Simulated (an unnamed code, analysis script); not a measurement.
Records of electronic-structure calculations.

### Energy of spin spirals in MnS

It takes space group Fm-3m (No. 225, cubic). Conventional cell: a = 5.209 Å, b = 5.209 Å, c = 5.209 Å, α = 90.00°, β = 90.00°, γ = 90.00°. Nearest to Mn lie 6 S at 2.60 Å. Nearest to S lie 6 Mn at 2.60 Å. Farther neighbours and most contacts between anions are not listed.

```
method                   : PBEsol with U = 4 eV on Mn d (ortho-atomic projectors), PAW set soft_1 (files made for PBE); spin spirals by the generalised Bloch theorem, no spin–orbit coupling (and 2 further levels or steps)
program                  : the unnamed code and analysis script 1
settings of one run      : cutoff 420 eV, 8×8×8 k-mesh, Fermi-Dirac occupations, smearing width 0.05 eV, cone angle 90 °, wavevectors 10, starting moments 4.49 0 μB
cost                     : 11 runs, 22 min in all on 1 thread of Arm Neoverse V2, shared host (the runs of this entry)
notes                    : The database entry behind the starting cell differs from later determinations by our own check (an axis about 0.2 % short against later determinations). The program’s warnings: symmetry auto disabled. No spin model is given, since the independent points are too few for the number of shells that the script fitted.
lowest point of the path : q = (0.5, 0.5, 0.5), -53.6 meV a magnetic atom from q = 0
highest point            : 0 meV a magnetic atom
```

The state at q = (0.5, 0.5, 0.5) lies 53.6 meV a magnetic atom below the ferromagnetic start, so that start is not the lowest state; a flat spiral with q made of halves, on one magnetic atom a cell, is a collinear order of a doubled cell. The moments change by at most 2 % from their size at q = 0, so they are well localised.

[Logs and program files are shortened in this print: banners, set-up blocks, solver, clock and traceback lines can be left out without a mark of their own.]

[Logs are printed without paths, hosts, clocks, repeated set-up lines and the standing remarks that a program may print on its own settings, such as how far it seeks lower states.]

[Hosts, paths, dates, database ids (printed as entryN), source tags and the programs' standing remarks are cut or masked in the printed files.]
